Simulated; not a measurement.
The slab is wurtzite AlN(10-10), 3x2 cell, 3 double layers, lowest double layer fixed; cell 9.3 x 10.0 Å; about 6 Å thick over the host's atoms, 24 atoms held. Calculation: PBE-D3(BJ) (plane waves to 420 eV, PAW). k mesh 1 x 1 x 1. The slab states are spin-polarised. A thicker slab, a larger cell or a denser mesh can move such energies by a tenth of an eV or more. Electronic energies at 0 K: ends relaxed, saddle points by climbing-image NEB or a search from the band's top, no zero-point energy. The saddle order is not shown. The ends were relaxed from one prepared geometry each.

Elementary step: Ga adatom hops by one surface period along a (3.1 Å).

Start:

```
atom    x (Å)  y (Å)  z (Å)
------  -----  -----  -----
N(3)    1.569  4.345  6.356
Al(14)  1.541  7.412  6.397
N(27)   4.659  4.345  6.356
N(36)   3.114  6.832  7.194
Al(37)  3.114  4.961  7.206
Al(38)  4.687  7.412  6.397
N(51)   7.778  4.342  6.378
N(60)   6.208  6.831  7.232
Al(61)  6.210  5.066  7.009
Al(62)  7.778  7.408  6.470
Ga(a0)  3.115  6.839  9.267
```

End:

| atom | x (Å) | y (Å) | z (Å) |
|---|---|---|---|
| N(3) | 1.559 | 4.343 | 6.379 |
| Al(14) | 1.559 | 7.409 | 6.470 |
| N(27) | 4.679 | 4.344 | 6.357 |
| N(36) | 3.130 | 6.832 | 7.232 |
| Al(37) | 3.128 | 5.067 | 7.008 |
| Al(38) | 4.649 | 7.414 | 6.395 |
| N(51) | 7.769 | 4.344 | 6.357 |
| N(60) | 6.224 | 6.835 | 7.185 |
| Al(61) | 6.224 | 4.966 | 7.202 |
| Al(62) | 7.798 | 7.414 | 6.394 |
| Ga(a0) | 6.224 | 6.858 | 9.260 |

Q: Give the geometry at the top of the path.

A: 
```
atom    x (Å)  y (Å)  z (Å)
------  -----  -----  -----
N(3)     1.58   4.35   6.40
Al(14)   1.57   7.40   6.47
N(27)    4.67   4.33   6.28
N(36)    3.17   6.83   7.23
Al(37)   3.17   5.01   7.12
Al(38)   4.67   7.42   6.33
N(51)    7.76   4.35   6.40
N(60)    6.17   6.83   7.23
Al(61)   6.17   5.01   7.12
Al(62)   7.77   7.40   6.48
Ga(a0)   4.67   6.76   9.20
```
It lies 0.07 eV over the start.

The cell's magnetic moment is 1.0 μB at the start and 1.0 μB at the end. The end is a site of the same kind as the start; an exactly equivalent site would give a reaction energy of zero.
